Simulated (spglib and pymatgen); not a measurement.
A powder of LuBi2BrO4 is tetragonal.

Simulated powder pattern, Mo Kα, λ = 0.71073 Å (kinematic, ideal powder, no thermal factors, no anomalous dispersion; the 18 strongest lines at most, above 1 %, up to 2θ = 45°):

```csv
2θ (°),I/Imax (%)
4.39,6.1
11.40,6.6
13.72,100
14.90,34
17.63,10
19.95,7.2
21.13,20
23.16,28
25.28,40
27.65,12
28.65,11
30.05,7.2
33.17,9.0
33.70,7.7
35.05,6.1
35.87,11
38.28,12
39.66,10
```

**Question.** Assign Miller indices and find the cell.

**Answer.** Centring P, a = b = 3.877 Å, c = 9.276 Å, α = β = γ = 90.00°. Lines: 4.39° (001), 11.40° (101), 13.72° (102), 14.90° (110), 17.63° (004), 19.95° (113), 21.13° (200), 23.16° (114), 25.28° (212), 27.65° (204), 28.65° (106), 30.05° (220), 33.17° (302), 33.70° (310), 35.05° (224), 35.87° (216), 38.28° (314), 39.66° (322). The structure behind the pattern has space group P4/mmm (No. 123); the lines alone need not fix it.

Coordinates from mp-545847 of the Materials Project (computed, not measured). By spglib and pymatgen, symprec 0.01 Å.
